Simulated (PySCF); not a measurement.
Gas-phase reaction: HgF2 = Hg + 2 F

Computed with PySCF and rigid-rotor harmonic-oscillator thermochemistry at 1 bar. † marks an energy on the PBE0/def2-TZVP geometry and frequencies. MP2 freezes the core. Open shells (unrestricted): F (multiplicity 2); the rest are closed-shell singlets. Spin-orbit splitting is ignored; it lowers the true energy and changes the entropy of F. Hg: scalar-relativistic def2 core potential, no spin-orbit coupling. MP2 isn't extrapolated to the basis-set limit.

ωB97X-V/def2-TZVP† gives ΔH°(298 K) = 540 kJ.

Problem. What do PBE0/def2-SVP†, M06-2X/def2-TZVP†, MP2/def2-TZVPP† give?

Solution. PBE0/def2-SVP†: 482 kJ; M06-2X/def2-TZVP†: 501 kJ; MP2/def2-TZVPP†: 509 kJ. For scale, ΔH°(298 K) is 540 kJ at this level, 532 kJ at ωB97M-V/def2-TZVP†, and runs from 230 to 710 kJ over the 17 levels computed.
